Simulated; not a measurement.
**Quick settings and what they miss: Hf₂S (P1, 6 atoms in the cell)**

Self-consistent single point.

```yaml
crystal:
  lattice:
    - [3.37427, 0.00000, 0.00000]
    - [-1.68714, 2.92220, 0.00000]
    - [0.00000, 0.00000, 11.71741]
  atoms:
    - { symbol: Hf, position: [0.64975, 0.32425, 0.90518] }
    - { symbol: Hf, position: [0.36355, 0.69852, 0.09405] }
    - { symbol: Hf, position: [0.34360, 0.67153, 0.40016] }
    - { symbol: Hf, position: [0.67571, 0.34556, 0.59826] }
    - { symbol: S, position: [0.97340, 0.97501, 0.75390] }
    - { symbol: S, position: [0.99399, 0.98513, 0.24845] }
```

Method of the run: PBEsol, default PAW files made with PBE (plane waves).

Base settings: basis.ecutwfc = 420 eV; kpoints.mp_grid.grid = 8 8 2; hamiltonian.xc = pbesol; hamiltonian.pseudopotentials = {kind: paw} (the program's default PAW files); scf.occupations.method = gaussian; scf.occupations.width = 0.136 eV.

Tight run (finer mesh or higher cutoff; not a proven limit): basis.ecutwfc: 420 eV → 590 eV; kpoints.mp_grid.grid: 8 8 2 → 11 11 3; scf.convergence.dr2_threshold: default (1e-07 eV) → 1e-09 eV. It gave Fermi level (on the code's own zero) 18.35 eV; pressure -2.19 GPa; largest force (vector length) 1.570 eV/Å.

Quick runs, as changes from the base:
- A: the base itself
- B: basis.ecutwfc: 420 eV → 210 eV; kpoints.mp_grid.grid: 8 8 2 → 4 4 4; kpoints.mp_grid.shift: default → 0.5 0.5 0.5; scf.convergence.dr2_threshold: default (1e-07 eV) → 0.0001 eV
- C: kpoints.mp_grid.grid: 8 8 2 → 4 4 4; kpoints.mp_grid.shift: default → 0.5 0.5 0.5
- D: basis.ecutwfc: 420 eV → 295 eV; kpoints.mp_grid.grid: 8 8 2 → 4 4 4; scf.occupations.method: gaussian → methfessel_paxton; scf.convergence.dr2_threshold: default (1e-07 eV) → 0.0001 eV
- E: basis.ecutwfc: 420 eV → 250 eV; kpoints.mp_grid.grid: 8 8 2 → 1 1 1; scf.occupations.method: gaussian → methfessel_paxton; scf.occupations.width: 0.136 eV → 0.2 eV

Energies are extrapolated to zero smearing width, which holds to low order in the width alone.

The count of work is k-points × plane waves × bands × iterations; it is no time. 

Pressures in the table are the program's without its Pulay estimate, at a fixed set of plane waves; the tight run's value above holds the estimate.

The starting cell comes from a database of computed structures (which also holds hypothetical and non-ambient phases and stackings), without a prior relaxation at this level. Its atoms were displaced at random from the sites of space group no. 194. In the base run, forces exceed 1 eV/Å.

| run | energy less tight (meV/atom) | pressure less tight (GPa) | largest miss in a force vector (eV/Å) | count of work / tight |
|---|---|---|---|---|
| A | 0.6 | -0.01 | 0.089 | 0.17 |
| B | 2798.6 | -111.75 | 0.179 | 0.020 |
| C | 1.8 | -0.05 | 0.127 | 0.079 |
| D | 84.3 | -6.91 | 0.201 | 0.035 |
| E | 2654.1 | -3.88 | 3.267 | 0.0014 |

Among the runs at the tight run's level, the energy misses run from 0.6 to 2798.6 meV/atom.

Left out of this page: 1 run of the series outside the window shown, repeating another row's setting, or not comparable.

Keys are those of the program.
